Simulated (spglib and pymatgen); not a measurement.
```cif
data_HSeTb
_chemical_formula_sum 'Tb1 H1 Se1'
_space_group_name_H-M_alt 'P-6m2'
_space_group_IT_number 187
_space_group_name_Hall 'P -6 2'
_cell_length_a 3.85101
_cell_length_b 3.85101
_cell_length_c 3.92038
_cell_angle_alpha 90.000
_cell_angle_beta 90.000
_cell_angle_gamma 120.000
loop_
_atom_site_label
_atom_site_type_symbol
_atom_site_symmetry_multiplicity
_atom_site_Wyckoff_symbol
_atom_site_fract_x
_atom_site_fract_y
_atom_site_fract_z
_atom_site_occupancy
Tb1 Tb 1 a 0.00000 0.00000 0.00000 1
H1 H 1 c 0.33333 0.66667 0.00000 1
Se1 Se 1 f 0.66667 0.33333 0.50000 1
```

Question: List the strongest reflections for Ag Kα radiation (λ = 0.560885 Å).

Answer: Simulated powder pattern, Ag Kα, λ = 0.560885 Å (kinematic, ideal powder, no thermal factors, no anomalous dispersion; the 30 strongest lines at most, above 1 %, up to 2θ = 30°):

| 2θ (°) | d (Å) | I/Imax (%) | hkl |
|---|---|---|---|
| 8.20 | 3.920 | 6.8 | (0001) |
| 9.65 | 3.335 | 41 | (1 0 -1 0) |
| 12.68 | 2.540 | 100 | (1 0 -1 1) |
| 16.45 | 1.960 | 11 | (0002) |
| 16.75 | 1.926 | 31 | (1 1 -2 0) |
| 18.68 | 1.728 | 5.4 | (1 1 -2 1) |
| 19.10 | 1.690 | 14 | (1 0 -1 2) |
| 19.36 | 1.668 | 6.8 | (2 0 -2 0) |
| 21.06 | 1.534 | 25 | (2 0 -2 1) |
| 23.56 | 1.374 | 23 | (1 1 -2 2) |
| 25.51 | 1.270 | 5.9 | (2 0 -2 2) |
| 25.71 | 1.261 | 5.8 | (2 1 -3 0) |
| 26.65 | 1.217 | 12 | (1 0 -1 3) |
| 27.03 | 1.200 | 23 | (2 1 -3 1) |
| 29.22 | 1.112 | 5.8 | (3 0 -3 0) |

Coordinates from mp-1207080 of the Materials Project (computed, not measured). Analysis: spglib and pymatgen, 0.01 Å.
